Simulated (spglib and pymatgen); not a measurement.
The cell below is in an arbitrary setting: basis, origin, orientation and order of atoms are not standard.

```yaml
crystal:
  lattice:
    - [-7.57018, 2.23968, -3.75616]
    - [-1.40302, 7.63202, -1.23340]
    - [-3.21690, -3.02508, -3.14495]
  atoms:
    - { symbol: F, position: [0.28786, 0.15322, 0.74964] }
    - { symbol: F, position: [0.28786, 0.15322, 0.24964] }
    - { symbol: Gd, position: [0.55917, 0.65322, 0.47833] }
    - { symbol: Gd, position: [0.01655, 0.65322, 0.52095] }
    - { symbol: S, position: [0.43451, 0.65322, 0.10299] }
    - { symbol: S, position: [0.14121, 0.65322, 0.89629] }
```

Problem. What is the symmetry of this crystal? Give space group, standard cell and sites.

Solution. Tetragonal, point group 4/mmm, Pearson symbol tP6; the primitive cell holds 6 atoms. Sites, in one of the equivalent choices of origin:

Space group P4/nmm, origin choice 1 (No. 129); a = 3.833 Å, b = 3.833 Å, c = 6.859 Å, α = 90.00°, β = 90.00°, γ = 90.00°

```json
[
 {"atom": "Gd", "site": "2c", "symmetry": "4mm", "x": "0.5000", "y": "0.0000", "z": "0.2287"},
 {"atom": "S", "site": "2c", "symmetry": "4mm", "x": "0.0000", "y": "0.5000", "z": "0.3534"},
 {"atom": "F", "site": "2a", "symmetry": "-4m2", "x": "0.0000", "y": "0.0000", "z": "0.0000"}
]
```

Structure: Materials Project mp-3799, relaxed with DFT. (spglib and pymatgen; tolerance 0.01 Å.)
